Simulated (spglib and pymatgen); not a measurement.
```cif
data_Br24Pd4Rb8
_chemical_formula_sum 'Rb8 Pd4 Br24'
_space_group_name_H-M_alt 'Fm-3m'
_space_group_IT_number 225
_space_group_name_Hall '-F 4 2 3'
_cell_length_a 10.48085
_cell_length_b 10.48085
_cell_length_c 10.48085
_cell_angle_alpha 90.000
_cell_angle_beta 90.000
_cell_angle_gamma 90.000
loop_
_atom_site_label
_atom_site_type_symbol
_atom_site_symmetry_multiplicity
_atom_site_Wyckoff_symbol
_atom_site_fract_x
_atom_site_fract_y
_atom_site_fract_z
_atom_site_occupancy
Rb1 Rb 8 c 0.25000 0.25000 0.25000 1
Pd1 Pd 4 a 0.00000 0.00000 0.00000 1
Br1 Br 24 e 0.00000 0.00000 0.23740 1
```

Problem. Treat the ions as point charges Rb +1, Pd +4, Br -1: what are the Madelung potentials and the lattice sum per formula unit?

Solution. Ewald energy -92.47 eV per Rb2PdBr6 (-8922 kJ/mol). Potentials: Rb (8c) -7.39 V, Pd (4a) -27.99 V, Br (24e) 9.70 V (zero of potential: the cell average). This is the point-charge term alone, without repulsion, polarisation or covalency.

The structure is the DFT-relaxed one (GGA, GGA+U or r2SCAN) of Materials Project entry mp-28084. (spglib and pymatgen; tolerance 0.01 Å.)
